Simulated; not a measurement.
# Relaxation of the atoms of Cs5Nb2S4Cl9 (Immm, 20 atoms in the cell) at several settings

```xyz
20
Lattice="-3.6587 5.2350 8.2461 3.6587 -5.2350 8.2461 3.6587 5.2350 -8.2461" Properties=species:S:1:pos:R:3 pbc="T T T"
Cs     3.6587     2.9200     2.7051
Cs     0.0000     2.3150     5.5411
Cs     0.0000     2.3150    10.9512
Cs     3.6587     2.9200    -2.7051
Cs     0.0000     5.2350     0.0000
Nb     0.0000     0.0000     1.4622
Nb     0.0000     0.0000    15.0301
S      5.5324     1.0004     0.0000
S     -1.8737     4.2346     8.2461
S      1.8737     4.2346     8.2461
S      1.7849     1.0004     0.0000
Cl     5.5827     0.0000     3.3306
Cl    -1.9241     5.2350     4.9155
Cl     1.7346     0.0000     3.3306
Cl     1.9241     5.2350     4.9155
Cl     3.6587     2.6782     6.1231
Cl     0.0000     2.5568     2.1230
Cl     3.6587    -2.6782     6.1231
Cl     0.0000     7.9133     2.1230
Cl     0.0000     0.0000     8.2461
```

Base: the program with PBEsol, default PAW files made with PBE. Its settings: kpoints.mp_grid.grid = 4 4 4; hamiltonian.xc = pbesol; hamiltonian.pseudopotentials = {kind: paw} (the program's default PAW files); scf.occupations.method = gaussian; scf.occupations.width = 0.0015 Ry. Starting volume 31.59 Å³ per atom.

Each line gives the change from the base single point and the result:

- atoms moved at random; relax: default → atoms; relax.f_tol: default → 0.03 eV/Å: pressure -0.62 GPa; largest force (vector length) 0.015 eV/Å; relaxation steps 5; free energy against the base single point -3.6 meV/atom.
- atoms moved at random; relax: default → atoms; relax.f_tol: default → 0.1 eV/Å: pressure -0.62 GPa; largest force (vector length) 0.052 eV/Å; relaxation steps 5; free energy against the base single point -3.5 meV/atom.
- relax: default → atoms: pressure -0.62 GPa; largest force (vector length) 0.010 eV/Å; relaxation steps 5; free energy against the base single point -3.6 meV/atom.

The starting cell comes from a database of computed structures (which also holds hypothetical and non-ambient phases and stackings), without a prior relaxation at this level. The program's pressure includes its estimate of the finite-basis (Pulay) stress.

Keys are those of the program.
